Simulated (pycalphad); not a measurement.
Source of the numbers: pycalphad with the COST 507 light-alloy database (1999); pressure 1 atm. These are 1990s assessments: newer ones move some temperatures and phases. Phase fractions are per mole of atoms.

Give the equilibrium state of Zn-12.25Al (at.%) at 450 K.

HCP_ZN, fraction 0.876, with 0.46 Al at.%; FCC_A1, fraction 0.124, with 95.4 Al at.%.

FCC_A1 is fcc; HCP_ZN is hcp (Zn).
